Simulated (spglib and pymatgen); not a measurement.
Space group C2/m (No. 12); a = 10.7188 Å, b = 17.6686 Å, c = 10.0170 Å, α = 90.00°, β = 115.13°, γ = 90.00°

| atom | site | symmetry | x | y | z |
|---|---|---|---|---|---|
| Rb | 8j | 1 | 0.1079 | 0.3381 | 0.3180 |
| Zr | 4i | m | 0.1218 | 0.0000 | 0.8567 |
| Zr | 8j | 1 | 0.1438 | 0.0920 | 0.1489 |
| C | 2a | 2/m | 0.0000 | 0.0000 | 0.0000 |
| Cl | 8j | 1 | 0.2948 | 0.1024 | 0.0079 |
| Cl | 4g | 2 | 0.0000 | 0.2045 | 0.0000 |
| Cl | 4i | m | 0.3199 | 0.0000 | 0.3273 |
| Cl | 8j | 1 | 0.3092 | 0.1973 | 0.3240 |
| Cl | 4i | m | 0.2622 | 0.0000 | 0.6988 |
| Cl | 8j | 1 | 0.0245 | 0.1023 | 0.3200 |

Task: Compute the powder pattern for neutron radiation (λ = 1.5401 Å).

Result: Simulated powder pattern, neutron, λ = 1.5401 Å (kinematic, ideal powder, no thermal factors, coherent scattering alone; the 30 strongest lines at most, above 1 %, up to 2θ = 90°):

```json
[
 {"2θ (°)": "10.00", "I/Imax (%)": "27", "hkl": "(020)"},
 {"2θ (°)": "10.39", "I/Imax (%)": "50", "hkl": "(110)"},
 {"2θ (°)": "11.29", "I/Imax (%)": "32", "hkl": "(-1 1 1)"},
 {"2θ (°)": "28.01", "I/Imax (%)": "33", "hkl": "(310)"},
 {"2θ (°)": "28.72", "I/Imax (%)": "54", "hkl": "(-2 4 2)"},
 {"2θ (°)": "29.52", "I/Imax (%)": "75", "hkl": "(003)"},
 {"2θ (°)": "29.94", "I/Imax (%)": "29", "hkl": "(151)"},
 {"2θ (°)": "31.12", "I/Imax (%)": "72", "hkl": "(-3 1 3)"},
 {"2θ (°)": "31.62", "I/Imax (%)": "100", "hkl": "(241)"},
 {"2θ (°)": "35.72", "I/Imax (%)": "78", "hkl": "(152)"},
 {"2θ (°)": "38.24", "I/Imax (%)": "25", "hkl": "(242)"},
 {"2θ (°)": "39.14", "I/Imax (%)": "34", "hkl": "(261)"},
 {"2θ (°)": "41.33", "I/Imax (%)": "49", "hkl": "(-4 0 4)"},
 {"2θ (°)": "44.81", "I/Imax (%)": "31", "hkl": "(262)"},
 {"2θ (°)": "49.45", "I/Imax (%)": "47", "hkl": "(313)"},
 {"2θ (°)": "49.69", "I/Imax (%)": "85", "hkl": "(-5 5 2)"},
 {"2θ (°)": "50.00", "I/Imax (%)": "64", "hkl": "(-2 4 5)"},
 {"2θ (°)": "51.68", "I/Imax (%)": "41", "hkl": "(0 10 0)"},
 {"2θ (°)": "55.47", "I/Imax (%)": "36", "hkl": "(-2 6 5)"},
 {"2θ (°)": "58.77", "I/Imax (%)": "26", "hkl": "(551)"},
 {"2θ (°)": "61.26", "I/Imax (%)": "37", "hkl": "(006)"},
 {"2θ (°)": "63.59", "I/Imax (%)": "29", "hkl": "(-7 1 1)"},
 {"2θ (°)": "64.77", "I/Imax (%)": "26", "hkl": "(-4 10 3)"},
 {"2θ (°)": "68.22", "I/Imax (%)": "29", "hkl": "(-4 10 4)"},
 {"2θ (°)": "69.75", "I/Imax (%)": "24", "hkl": "(393)"},
 {"2θ (°)": "76.50", "I/Imax (%)": "32", "hkl": "(-7 1 7)"},
 {"2θ (°)": "82.50", "I/Imax (%)": "32", "hkl": "(554)+(-9 1 5)"},
 {"2θ (°)": "82.81", "I/Imax (%)": "30", "hkl": "(-5 5 8)"},
 {"2θ (°)": "84.20", "I/Imax (%)": "31", "hkl": "(0 10 6)"},
 {"2θ (°)": "87.74", "I/Imax (%)": "27", "hkl": "(-9 5 5)+(574)"}
]
```

Structure: Materials Project mp-862605, relaxed with DFT. By spglib and pymatgen, symprec 0.01 Å.
